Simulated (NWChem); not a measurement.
|  | SMILES | formula | geometry optimised at |
|---|---|---|---|
| A | [OH][Al]([OH])[GeH3] | AlGeH5O2 | B3LYP/6-31G* (spherical d) |
| B | [S](C)[Mg][CH3] | C2H6MgS | PBE0/def2-SVP |
| C | [SiH3][O][AlH][Cl] | AlSiH4OCl | B3LYP/6-31G* (spherical d) |
| D | [SeH][Zn][SH] | ZnH2SeS | PBE0/def2-SVP |

Q: Rank by vertical ionisation energy (ΔSCF), lowest first, as NWChem gives it at PBE0/def2-SVP. Flexible species stand in one conformer each, which need not be the lowest.

A: B (8.51 eV), D (9.11 eV), A (10.17 eV), C (10.80 eV)
